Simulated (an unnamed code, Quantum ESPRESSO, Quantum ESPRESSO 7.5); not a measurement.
# Band edges of 1T-HfSTe, 1 layer under strain

Wanted: deformation of the bands of 1T-HfSTe, 1 layer, driven from Python.

Main program and level: Quantum ESPRESSO 7.5; plane-wave DFT, PBE, GBRV ultrasoft pseudopotentials (geometry by the unnamed code with PAW datasets; geometry under PBE).

**1. Set-up**

The cell holds 3 atoms: 1 Te, 1 Hf and 1 S. Its edges and angles: a = 3.805 Å, b = 3.805 Å, c = 18.479 Å, α = 90.0°, β = 90.0°, γ = 120.0°. It derives from HfSTe. Vacuum lies along c.

Coordinates:

```cif
data_structure
_symmetry_space_group_name_H-M 'P 1'
_symmetry_Int_Tables_number 1
_cell_length_a 3.8050
_cell_length_b 3.8050
_cell_length_c 18.4792
_cell_angle_alpha 90.000
_cell_angle_beta 90.000
_cell_angle_gamma 120.000
_cell_volume 231.70
loop_
_atom_site_label
_atom_site_type_symbol
_atom_site_fract_x
_atom_site_fract_y
_atom_site_fract_z
_atom_site_occupancy
Te1 Te 0.66667 0.33333 0.40586 1
Hf2 Hf 0.00000 0.00000 0.51442 1
S3 S 0.33333 0.66667 0.59414 1
```

This sheet is a model structure: its symmetry is held, and its stability is not tested here.

**2. Relaxation with the unnamed code**

The geometry comes first, from a plane-wave PAW code, so that the later runs on this slab share one structure.

Input file input.yaml:

```yaml
crystal:
  lattice:
    - [3.805, 0.0, 0.0]
    - [-1.9025, 3.2952266614, 0.0]
    - [0.0, 0.0, 18.4792423705]
  atoms:
    - { symbol: Te, position: [0.6666666667, 0.3333333333, 0.405860795] }
    - { symbol: Hf, position: [0.0, 0.0, 0.5144228609] }
    - { symbol: S, position: [0.3333333333, 0.6666666667, 0.594139205] }
kpoints:
  mp_grid: { grid: [12, 12, 1] }
hamiltonian:
  xc: pbe
scf:
  occupations: { method: fermi_dirac, width: 0.05 }
  convergence: { dr2_threshold: 1.0e-08 }
efield:
  axis: 3
  dipole_correction: true
  ramp_position: 0.97
  ramp_width: 0.04
relax:
  f_tol: 0.01
  cell: { fix: [c, alpha, beta] }
output:
  write_potential: true
  write_density: true
  volumetric_format: npy
```

Run with:

```bash
> dft run input.yaml --threads 2 --pin off --max-ram 4096MiB --backend cpu --events-out ev --progress --plain --runs-dir out
```

Numbers of over 12 decimals in the logs are rounded to 6 here.

Log:

```text
Warning: relax.cell: scf.convergence.dr2_threshold = 1e-8 eV is looser than the 3e-10 eV advised for a relaxation that steers and ends on the stress (1e-10 eV for each atom of the cell: 3). What an SCF threshold leaves in a stress goes as its square root, and in the free energy as the threshold itself, and one threshold admits the most on a small cell: [figures from the program's tests cut] Set scf.convergence.dr2_threshold to 3e-10 eV or tighter. The threshold is an SCF's pass mark: one that does not reach it within its budget of iterations ends unconverged, or closes short of it on a stop that the run arms, and scf.convergence.dr2_threshold's page says what that costs each kind of run
Engine: dft, aarch64-unknown-linux-gnu
Pseudopotentials: kind: paw
Pseudopotential: Te, paw, valence charge 16, recommended cutoff 420 eV (normal), Te.paw
Pseudopotential: Hf, paw, valence charge 26, recommended cutoff 420 eV (normal), Hf.paw
Pseudopotential: S, paw, valence charge 6, recommended cutoff 420 eV (normal), S.paw
Functional definition: PBE
  parameter kappa = 0.804
  parameter beta = 0.066725
  exchange = pbe_x(kappa = kappa, mu = beta*pi^2/3)
  correlation = pbe_c(beta = beta)
Crystal: 3 atoms, lattice volume = 231.699 Å³
Basis set: ecut = 420 eV, 4549 PW (Γ), exchange–correlation on 54×54×250 points (8 copies of the dense FFT grid, shifted against one another)
Bands: 29, of which v1, the nominal top of the filled ones, is band 24 counted from 1 (23 counted from 0)
Symmetry: 6 space group operations
Space group: P3m1 (ITA 156), of the structure as read, at distance tolerance 6.1e-5 Å
k-points: 19 of 144 (time reversal used)
Non-local potential: Te, projectors of the file, l = 0: 2, l = 1: 2, l = 2: 2, l = 3: 2
Non-local potential: Hf, projectors of the file, l = 0: 3, l = 1: 2, l = 2: 2, l = 3: 3
Non-local potential: S, projectors of the file, l = 0: 2, l = 1: 2, l = 2: 2
PAW form: soft (Blöchl's): semilocal exchange-correlation on the pseudo side does not see the compensation charge
PAW one-centre angular grid: Te, 590 points (default); XC on 64 Gauss nodes
PAW one-centre angular grid: Hf, 590 points (default); XC on 64 Gauss nodes
PAW one-centre angular grid: S, 110 points (default); XC on 64 Gauss nodes
Initial density: superposition of atomic densities (neutral atoms: chi_scale 0, normalization atom), corrected by the library's trained network
Initial wavefunctions: pseudopotential atomic-orbital guess
Functional: x = pbe(κ = 0.804, μ = 0.219515), c = pbe(β = 0.066725)
SCF iter   1: F=—  HF=-23606.784408 eV  |F-HF|=—  |Δ(HF+E_count)|=         —  Δρ=2.85e-3  dr2=2.30e-1  ethr=1.77e-3  p=-0.078 e·Å  D=-6.05e-2 V/Å  ΔV_dip=1.12 eV  dr2_dipole=7.82e-2  V_vac-E_F(+/−)=5.30/4.18 eV  ⟨swp⟩=8.5  Hψ=2580  notcnv=0
efield: sawtooth ramp at fractional position 0.9700 (set: `efield.ramp_position`, or a place that a band, a saddle search or an elastic batch's reference lends), width 0.0400; the density the first Hamiltonian is built on has a dipole p = -0.078 e·Å; the dipole correction subtracts the counter field D = -6.05e-2 V/Å, which shifts the + side's vacuum level by +1.12 eV against the − side's; the planar-averaged density in the ramp window peaks in size at 3.1e-5 e/Å³
preconditioner: auto → LDOS  [metal: Δε(μ)=0.124 eV  Ē_g=11.368 eV  σ=0.050 eV  W_gap=0.50  n_scr=42 (ndim 8)  ℏωp=13.4 eV  f_vac=0.632  D(μ)=0.71/eV (n_scr^D=4)  β→1.0]
SCF iter   2: F=—  HF=-23606.851081 eV  |F-HF|=—  |Δ(HF+E_count)|=   6.67e-2  Δρ=5.59e-3  dr2=8.14e-1  ethr=4.79e-4  p=0.034 e·Å  D=2.62e-2 V/Å  ΔV_dip=-0.48 eV  dr2_dipole=2.43e-1  V_vac-E_F(+/−)=4.93/5.42 eV  ⟨swp⟩=4.2  Hψ=1084  notcnv=0  defer=1  recentre
SCF iter   3: F=—  HF=-23606.760776 eV  |F-HF|=—  |Δ(HF+E_count)|=   9.03e-2  Δρ=8.43e-4  dr2=1.66e-2  ethr=4.79e-4  p=-0.047 e·Å  D=-3.68e-2 V/Å  ΔV_dip=0.68 eV  dr2_dipole=5.11e-3  V_vac-E_F(+/−)=5.15/4.47 eV  ⟨swp⟩=3.9  Hψ=860  notcnv=0  defer=1
SCF iter   4: F=—  HF=-23606.759129 eV  |F-HF|=—  |Δ(HF+E_count)|=   1.65e-3  Δρ=2.37e-4  dr2=1.55e-4  ethr=3.46e-5  p=-0.036 e·Å  D=-2.83e-2 V/Å  ΔV_dip=0.52 eV  dr2_dipole=9.60e-6  V_vac-E_F(+/−)=5.11/4.59 eV  ⟨swp⟩=1.8  Hψ=725  notcnv=0  defer=1
SCF iter   5: F=—  HF=-23606.759201 eV  |F-HF|=—  |Δ(HF+E_count)|=   7.21e-5  Δρ=6.11e-5  dr2=9.99e-6  ethr=3.22e-7  p=-0.035 e·Å  D=-2.76e-2 V/Å  ΔV_dip=0.51 eV  dr2_dipole=1.08e-6  V_vac-E_F(+/−)=5.12/4.61 eV  ⟨swp⟩=3.2  Hψ=1144  notcnv=0  defer=1
SCF iter   6: F=—  HF=-23606.759142 eV  |F-HF|=—  |Δ(HF+E_count)|=   5.89e-5  Δρ=2.27e-5  dr2=1.17e-6  ethr=2.08e-8  p=-0.035 e·Å  D=-2.77e-2 V/Å  ΔV_dip=0.51 eV  dr2_dipole=6.39e-8  V_vac-E_F(+/−)=5.12/4.60 eV  ⟨swp⟩=2.0  Hψ=1006  notcnv=0  defer=1
SCF iter   7: F=—  HF=-23606.759143 eV  |F-HF|=—  |Δ(HF+E_count)|=   5.05e-7  Δρ=7.80e-6  dr2=1.43e-7  ethr=2.43e-9  p=-0.035 e·Å  D=-2.77e-2 V/Å  ΔV_dip=0.51 eV  dr2_dipole=7.86e-9  V_vac-E_F(+/−)=5.12/4.60 eV  ⟨swp⟩=2.0  Hψ=1009  notcnv=0  defer=1
SCF iter   8: F=—  HF=-23606.759143 eV  |F-HF|=—  |Δ(HF+E_count)|=   1.43e-7  Δρ=2.40e-6  dr2=1.40e-8  ethr=2.99e-10  p=-0.035 e·Å  D=-2.77e-2 V/Å  ΔV_dip=0.51 eV  dr2_dipole=1.42e-9  V_vac-E_F(+/−)=5.12/4.60 eV  ⟨swp⟩=2.0  Hψ=838  notcnv=0  defer=1
SCF iter   9: F=-23606.759143 eV  HF=-23606.759143 eV  |F-HF|=7.22e-9  |Δ(HF+E_count)|=   2.13e-8  Δρ=7.11e-7  dr2=1.15e-9  ethr=2.08e-11  p=-0.035 e·Å  D=-2.77e-2 V/Å  ΔV_dip=0.51 eV  dr2_dipole=2.90e-11  V_vac-E_F(+/−)=5.12/4.60 eV  ⟨swp⟩=9.2  Hψ=3379  notcnv=0
SCF 1 converged in 9 iterations: F = -23606.759143 eV  dr2 = 1.15e-9
  greatest PAW one-centre occupation: 0.998 electrons in one spin orbital (limit 2), on the Hf atom at site 1 (counted from 0), in its partial waves of l = 0
relax step   1: F+E_penalty+E_count = -23606.75914287 eV  Δ(F+E_penalty+E_count) = +0.000e0 eV  max|allowed force component| = 1.489e0 eV/Å  Δτ_max = 0.0000 Å  P = -1.916 GPa  Ω = 231.699 Å³  fix = [c, alpha, beta]  reactions: c -2.898 GPa  (9 SCF iters, accepted)
Crystal: 3 atoms, lattice volume = 229.953 Å³
Basis set: ecut = 420 eV, 4501 PW (Γ), exchange–correlation on 54×54×250 points (8 copies of the dense FFT grid, shifted against one another)
Initial density: handed on by an earlier stage of this run
Initial wavefunctions: those handed on with the density
iter 1 solved again at ethr=5.16e-4 eV; its pass at ethr=3.10e-3 eV (dr2=2.48e-1 eV) is discarded
[...]
SCF iter   6: F=—  HF=-23606.948479 eV  |F-HF|=—  |Δ(HF+E_count)|=   2.99e-6  Δρ=1.60e-5  dr2=4.92e-7  ethr=2.38e-8  p=-0.006 e·Å  D=-4.94e-3 V/Å  ΔV_dip=0.09 eV  dr2_dipole=4.86e-10  V_vac-E_F(+/−)=4.73/4.64 eV  ⟨swp⟩=2.1  Hψ=993  notcnv=0
SCF iter   7: F=—  HF=-23606.948464 eV  |F-HF|=—  |Δ(HF+E_count)|=   1.57e-5  Δρ=4.64e-6  dr2=5.49e-8  ethr=1.03e-9  p=-0.006 e·Å  D=-4.88e-3 V/Å  ΔV_dip=0.09 eV  dr2_dipole=1.51e-11  V_vac-E_F(+/−)=4.73/4.64 eV  ⟨swp⟩=2.0  Hψ=871  notcnv=0
SCF iter   8: F=-23606.948464 eV  HF=-23606.948464 eV  |F-HF|=1.05e-8  |Δ(HF+E_count)|=   6.13e-8  Δρ=1.83e-6  dr2=7.44e-9  ethr=2.08e-11  p=-0.006 e·Å  D=-4.88e-3 V/Å  ΔV_dip=0.09 eV  dr2_dipole=6.57e-12  V_vac-E_F(+/−)=4.73/4.64 eV  ⟨swp⟩=10.2  Hψ=4066  notcnv=0
SCF 3 converged in 8 iterations: F = -23606.948464 eV  dr2 = 7.44e-9
relax step   3: F+E_penalty+E_count = -23606.94846358 eV  Δ(F+E_penalty+E_count) = -2.045e-2 eV  max|allowed force component| = 3.774e-2 eV/Å  Δτ_max = 0.0435 Å  P = -0.064 GPa  Ω = 232.142 Å³  energy of the carried Pulay correction = -2.332e-5 eV  fix = [c, alpha, beta]  reactions: c -0.082 GPa  (8 SCF iters, accepted)
[...]
relax step   4: F+E_penalty+E_count = -23606.94861277 eV  Δ(F+E_penalty+E_count) = -1.492e-4 eV  max|allowed force component| = 1.829e-3 eV/Å  Δτ_max = 0.0035 Å  P = -0.004 GPa  Ω = 232.052 Å³  energy of the carried Pulay correction = -1.858e-5 eV  fix = [c, alpha, beta]  reactions: c -0.003 GPa  (6 SCF iters, accepted)
Initial wavefunctions: pseudopotential atomic-orbital guess (no wavefunctions were taken with the density)
iter 1 solved again at ethr=7.07e-7 eV; its pass at ethr=3.10e-3 eV (dr2=3.39e-4 eV) is discarded
SCF iter   1: F=—  HF=-23606.948367 eV  |F-HF|=—  |Δ(HF+E_count)|=         —  Δρ=2.72e-5  dr2=5.09e-8  ethr=7.07e-7  p=-0.006 e·Å  D=-4.43e-3 V/Å  ΔV_dip=0.08 eV  dr2_dipole=4.42e-11  V_vac-E_F(+/−)=4.72/4.64 eV  ⟨swp⟩=4.0  Hψ=4161  notcnv=0
efield: sawtooth ramp at fractional position 0.9700 (set: `efield.ramp_position`, or a place that a band, a saddle search or an elastic batch's reference lends), width 0.0400; the density the first Hamiltonian is built on has a dipole p = -0.006 e·Å; the dipole correction subtracts the counter field D = -4.43e-3 V/Å, which shifts the + side's vacuum level by +0.08 eV against the − side's; the planar-averaged density in the ramp window peaks in size at 2.8e-6 e/Å³
eigensolver tolerance schedule: the retry pair's looser diagonalisation over-reported the residual by 6666.61 of it (diagonalisation noise at an unbounded share of the residual, at the tolerance the schedule requests for it); recorded, not acted on — ethr = c·dr2/N_el stays at c = 1.0e-1
preconditioner: auto → LDOS  [insulator: Δε(μ)=0.283 eV  Ē_g=11.544 eV  σ=0.050 eV  W_gap=0.75  n_scr=42 (ndim 8)  ℏωp=13.4 eV  f_vac=0.646  D(μ)=0.49/eV (n_scr^D=2)  ε∞_Penn≈2.3  β→1.0]
SCF iter   2: F=—  HF=-23606.948638 eV  |F-HF|=—  |Δ(HF+E_count)|=   2.71e-4  Δρ=5.91e-6  dr2=1.40e-7  ethr=1.06e-10  p=-0.006 e·Å  D=-4.43e-3 V/Å  ΔV_dip=0.08 eV  dr2_dipole=5.27e-9  V_vac-E_F(+/−)=4.72/4.64 eV  ⟨swp⟩=4.2  Hψ=1611  notcnv=0
SCF iter   3: F=—  HF=-23606.948638 eV  |F-HF|=—  |Δ(HF+E_count)|=   4.00e-8  Δρ=1.77e-6  dr2=5.36e-8  ethr=1.06e-10  p=-0.006 e·Å  D=-4.45e-3 V/Å  ΔV_dip=0.08 eV  dr2_dipole=1.10e-8  V_vac-E_F(+/−)=4.72/4.64 eV  ⟨swp⟩=2.0  Hψ=1013  notcnv=0
SCF iter   4: F=-23606.948638 eV  HF=-23606.948638 eV  |F-HF|=4.62e-8  |Δ(HF+E_count)|=   5.95e-8  Δρ=7.40e-7  dr2=7.17e-9  ethr=2.08e-11  p=-0.006 e·Å  D=-4.43e-3 V/Å  ΔV_dip=0.08 eV  dr2_dipole=2.39e-9  V_vac-E_F(+/−)=4.72/4.64 eV  ⟨swp⟩=9.9  Hψ=3988  notcnv=0
SCF 5 converged in 4 iterations: F = -23606.948638 eV  dr2 = 7.17e-9
relax step   5: F+E_penalty+E_count = -23606.94863790 eV  Δ(F+E_penalty+E_count) = -2.513e-5 eV  max|allowed force component| = 1.852e-3 eV/Å  Δτ_max = 0.0000 Å  P = -0.003 GPa  Ω = 232.052 Å³  fix = [c, alpha, beta]  reactions: c -0.003 GPa  stress off target by 3.19e-3 GPa on what of the cell is left free  SCF on the basis re-selected at this cell (its energy is not comparable with the rows above)  (4 SCF iters)
basis re-selected at this cell: Δ(F+E_penalty+E_count) = -2.513e-5 eV, ΔP = +0.001 GPa vs the last step (what re-selecting the basis moved, of the pressure what is left beyond the Pulay correction that the steps carried, after the strain that the cell walked since its last selection, with what the two solves' SCF thresholds leave and, on support functions, any second-order correction that the steps lacked; it is no m [...]
WARN: The input density's exchange-correlation potential varies sharply where the density is thin. Do not read a vacuum level from v_tot or v_xc, or from such a field of the output density. On a cell that repeats whose density bears no net charge and no dipole along the vacuum's axis use v_es (v_loc + v_h of the components); under efield.dipole_correction with no amplitude use v_es + v_field, which holds any external [...]
SCF converged after 4 iterations
Free energy (F): -23606.948638 eV
Harris-Foulkes:  -23606.948638 eV  (|F-HF|=4.62e-8)
Internal energy: -23606.944328 eV  (E = F + TS)
E sigma→0 (E₀):  -23606.946483 eV
Entropy (-TS):   -0.004310 eV (-1.437 meV/atom)
Fermi energy:    0.645472 eV
Dipole field:    D = -0.004491 V/Å  (p = -0.005759 e·Å, saw-weighted, corrected)
Work function:   Φ+ = 4.7210 eV   Φ− = 4.6381 eV
Levels:          The Fermi level and band energies are counted from a zero that moves with the ramp; work functions are not
--- Per-component energies (eV) ---
  E_band       = -921.515706
  E_kinetic    = 707.373669
  E_local      = -38083.978771  (includes V_loc(G=0)·N_el)
  E_nonlocal   = -1525.930407
  E_hartree    = 18698.497236
  E_xc         = -520.564850
  E_vxc        = -456.575306  (∫ρ·V_xc dr)
  E_paw        = -12189.257086  (= ΣΔE_a)
  E_vpaw       = 1040.600881  (= ΣTr[D̂ρ^β])
  E_aug_tail   = -0.000189  (compensation charges beyond the density's cutoff)
  E_efield     = 0.000013  (sawtooth field / dipole correction)
  E_vefield    = 0.000972  (∫n·V_field dr)
  E_ewald      = 9306.916058
  E_smearing   = -0.004310  (= −TS)
  E_closure    = -0.000000  (closes the sum)
  Σ components = -23606.948638   (vs F -23606.948638, Δ=0.00e0)
--- Forces (eV/Å), atoms counted from 1 ---
  atom   1  Te     0.00000000     0.00000000     0.00185693
  atom   2  Hf    -0.00000000    -0.00000000    -0.00144821
  atom   3  S      0.00000000    -0.00000000    -0.00039275
  max |Σ_I F_I| component: 1.60e-5 eV/Å
--- Stress (GPa, compression-positive) ---
       -0.003189       0.000000      -0.000000
        0.000000      -0.003189       0.000000
       -0.000000       0.000000      -0.002780
  P = ⅓ Tr σ = -0.0031 GPa (-0.031 kbar)
--- Band table (eV; the first three rows and the last of 19) ---
  k-point 0: bands = [... 20 lower, -3.1234, -1.4543, 0.7610, 0.7610, 1.3865, 1.3865, 2.0815, 3.8929, ... 1 higher]
  k-point 1: bands = [... 20 lower, -3.1005, -1.3184, 0.0355, 0.4205, 1.4670, 1.7529, 2.3163, 4.0517, ... 1 higher]
  k-point 2: bands = [... 20 lower, -3.0464, -1.3165, -0.8894, -0.0209, 1.3022, 2.2454, 2.5565, 3.9348, ... 1 higher]
  k-point 18: bands = [... 20 lower, -3.4691, -2.3395, -2.2572, -1.8537, 2.0776, 2.3256, 2.7135, 4.4287, ... 1 higher]
--- Relaxed structure (4 steps of the walk, 4 accepted, 1 SCFs on fresh bases) ---
  F+E_penalty+E_count = -23606.94863790 eV   max|allowed force component| = 1.852e-3 eV/Å   (the final SCF, on the basis selected at the relaxed cell)
  cell:  # Å, volume = 232.0522 Å³
    - [3.807899, 0.0, 0]
    - [-1.903949, 3.297737, 0]
    - [0, 0, 18.4792423705]
  atoms:
    - { symbol: Te, position: [0.666667, 0.333333, 0.412845] }
    - { symbol: Hf, position: [0, 0, 0.515821] }
    - { symbol: S, position: [0.333333, 0.666667, 0.585757] }
```

Elapsed: 24 s, on 2 threads of Arm Neoverse V2, shared host; peak memory 0.52 GiB.

Relaxation path:

```tsv
step	energy less that of the first step (eV)	largest force component (eV/Å)	pressure (GPa)	volume (Å³)
1	0.0000	1.4892	-1.92	231.70
2	-0.1689	0.5240	0.78	229.95
3	-0.1893	0.0377	-0.06	232.14
4	-0.1895	0.0018	0.00	232.05
5*	-0.1895	0.0019	0.00	232.05
```

Relaxation steps marked * repeat the geometry before them on a plane-wave basis chosen anew for their cell, so energy and pressure can jump there.

Forces are held to the 6 operations that the run works with; a distortion that breaks them can't arise in this run.

```tsv
cell as run	before	after	change
a (Å)	3.805	3.808	+0.1 %
b (Å)	3.805	3.808	+0.1 %
```

The atoms that moved most (Å, along periodic axes as changes of fractional coordinates times the final cell, across vacuum about the mean position):

```tsv
atom	dx	dy	dz	length
S3	0.000	0.000	-0.155	0.155
Te1	0.000	0.000	0.129	0.129
Hf2	0.000	0.000	0.026	0.026
```

The relaxed structure:

```xyz
3
Lattice="3.8079 0.0000 0.0000 -1.9039 3.2977 0.0000 0.0000 0.0000 18.4792" Properties=species:S:1:pos:R:3
Te    1.9039    1.0992    7.6291
Hf    0.0000    0.0000    9.5320
S     0.0000    2.1985   10.8244
```

Numbers from this step:

| Property | Result |
| --- | --- |
| free energy | -23606.9486 eV |
| energy at zero smearing | -23606.9465 eV |
| smearing term TS | 0.004310 eV |
| Fermi energy | 0.6455 eV |
| symmetry operations | 6 |
| work function of the upper face | 4.721 eV |
| work function of the lower face | 4.638 eV |
| dipole along the normal | -0.005759 e·Å |

(Part 1 of 2 ends here.)

[Logs are printed without paths, hosts, clocks, repeated set-up lines and the standing remarks that a program may print on its own settings, such as how far it seeks lower states.]

[Hosts, paths, dates, database ids (printed as entryN), source tags and the programs' standing remarks are cut or masked in the printed files.]

[Maps of the electrostatic potential energy from the unnamed code leave out the sawtooth potential of an applied field or a dipole correction, so their vacuum need not be flat; planar profiles and work functions include it.]
